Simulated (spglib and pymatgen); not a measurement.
This cell was written in a non-standard basis with a shifted origin.

```yaml
crystal:
  lattice:
    - [-18.87772, -7.22127, -6.77187]
    - [-18.87772, 0.00000, 0.00000]
    - [18.87772, 7.22127, 0.00000]
  atoms:
    - { symbol: Cs, position: [0.82747, 0.15124, 0.46711] }
    - { symbol: Cs, position: [0.22831, 0.65124, 0.86795] }
    - { symbol: Cs, position: [0.72831, 0.23626, 0.86795] }
    - { symbol: Cs, position: [0.32747, 0.73626, 0.46711] }
    - { symbol: P, position: [0.49586, 0.03836, 0.63550] }
    - { symbol: P, position: [0.05992, 0.34914, 0.69956] }
    - { symbol: P, position: [0.99586, 0.84914, 0.63550] }
    - { symbol: P, position: [0.55992, 0.53836, 0.69956] }
    - { symbol: Pb, position: [0.06811, 0.46193, 0.20775] }
    - { symbol: Pb, position: [0.98767, 0.96193, 0.12731] }
    - { symbol: Pb, position: [0.48767, 0.92557, 0.12731] }
    - { symbol: Pb, position: [0.56811, 0.42557, 0.20775] }
    - { symbol: Se, position: [0.18058, 0.57897, 0.57199] }
    - { symbol: Se, position: [0.62932, 0.42353, 0.76896] }
    - { symbol: Se, position: [0.92646, 0.96397, 0.56610] }
    - { symbol: Se, position: [0.22225, 0.10213, 0.36189] }
    - { symbol: Se, position: [0.72225, 0.78537, 0.36189] }
    - { symbol: Se, position: [0.18058, 0.07543, 0.06845] }
    - { symbol: Se, position: [0.37520, 0.31207, 0.26661] }
    - { symbol: Se, position: [0.68058, 0.30853, 0.06845] }
    - { symbol: Se, position: [0.33353, 0.28537, 0.97317] }
    - { symbol: Se, position: [0.87520, 0.07897, 0.26661] }
    - { symbol: Se, position: [0.83353, 0.60213, 0.97317] }
    - { symbol: Se, position: [0.12932, 0.46397, 0.76896] }
    - { symbol: Se, position: [0.42646, 0.92353, 0.56610] }
    - { symbol: Se, position: [0.37520, 0.80853, 0.76307] }
    - { symbol: Se, position: [0.87520, 0.57543, 0.76307] }
    - { symbol: Se, position: [0.68058, 0.81207, 0.57199] }
```

Question: Find the space group, the conventional cell and the occupied Wyckoff positions.

Answer: Orthorhombic, point group mmm, Pearson symbol oP28; the primitive cell holds 28 atoms. Sites, in one of the equivalent choices of origin:

Space group Pnma (No. 62); a = 18.8777 Å, b = 7.2213 Å, c = 6.7719 Å, α = β = γ = 90.00°

| atom | site | symmetry | x | y | z |
|---|---|---|---|---|---|
| Cs | 4c | .m. | 0.2075 | 0.2500 | 0.5496 |
| P | 4c | .m. | 0.0946 | 0.7500 | 0.2820 |
| Pb | 4c | .m. | 0.4818 | 0.2500 | 0.2902 |
| Se | 4c | .m. | 0.3416 | 0.2500 | 0.0556 |
| Se | 8d | 1 | 0.1165 | 0.5018 | 0.0973 |
| Se | 4c | .m. | 0.0202 | 0.2500 | 0.6486 |

The structure is the DFT-relaxed one (GGA, GGA+U or r2SCAN) of Materials Project entry mp-1193277. (spglib and pymatgen; tolerance 0.01 Å.)
